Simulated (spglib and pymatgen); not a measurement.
Space group Fd-3m, origin choice 1 (No. 227); a = b = c = 12.2526 Å, α = β = γ = 90.00°

```tsv
atom	site	symmetry	x	y	z
Zr	48f	2.mm	0.0000	0.0000	0.3090
V	16c	.-3m	0.1250	0.1250	0.1250
V	32e	.3m	0.3261	0.3261	0.3261
C	16d	.-3m	0.6250	0.6250	0.6250
```

Problem. How many optical modes are there at Γ, of which symmetry, and which show in IR and Raman spectra?

Solution. Point group m-3m, 28 atoms in the primitive cell, 84 modes. Γ = 2A1g + 2Eg + 3T1g + 5T2g + 4A2u + 4Eu + 9T1u + 5T2u. Acoustic: T1u. IR active: 8T1u. Raman active: 2A1g + 2Eg + 5T2g. Silent: 3T1g + 4A2u + 4Eu + 5T2u. (Labels as in phonopy's character tables, standard setting.)

The structure is the DFT-relaxed one (GGA, GGA+U or r2SCAN) of Materials Project entry mp-505573. By spglib and pymatgen, symprec 0.01 Å.
